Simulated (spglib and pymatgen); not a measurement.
Space group Cmcm (No. 63); a = 9.0086 Å, b = 10.1778 Å, c = 9.0564 Å, α = 90.00°, β = 90.00°, γ = 90.00°

```tsv
atom	site	symmetry	x	y	z
Er	4c	m2m	0.0000	0.1278	0.7500
Al	8f	m..	0.0000	0.6237	0.0498
Al	8e	2..	0.2264	0.0000	0.0000
Al	8f	m..	0.0000	0.1568	0.1002
Al	8g	..m	0.2761	0.1357	0.2500
Al	8g	..m	0.1501	0.3695	0.2500
Ru	8d	-1	0.2500	0.2500	0.0000
```

### Question
What layers does a cut along (100) meet, and what is the surface unit cell?

### Answer
Surface mesh 9.056 Å × 10.178 Å, angle 90.0°, area 92.17 Å². The stacking repeats (up to a lateral shift) every 4.504 Å. Layers (atoms within 0.1 Å grouped), per mesh:

| layer | height (Å) | atoms | gap to next (Å) |
|---|---|---|---|
| 1 | 0.00 | Al2 | 0.68 |
| 2 | 0.68 | Al4 | 0.22 |
| 3 | 0.90 | Ru4 | 0.22 |
| 4 | 1.12 | Al4 | 0.68 |
| 5 | 1.80 | Al2 | 1.35 |
| 6 | 3.15 | Al8 Er2 | 1.35 |

The structure is the DFT-relaxed one (GGA, GGA+U or r2SCAN) of Materials Project entry mp-1212826. By spglib and pymatgen, symprec 0.01 Å.
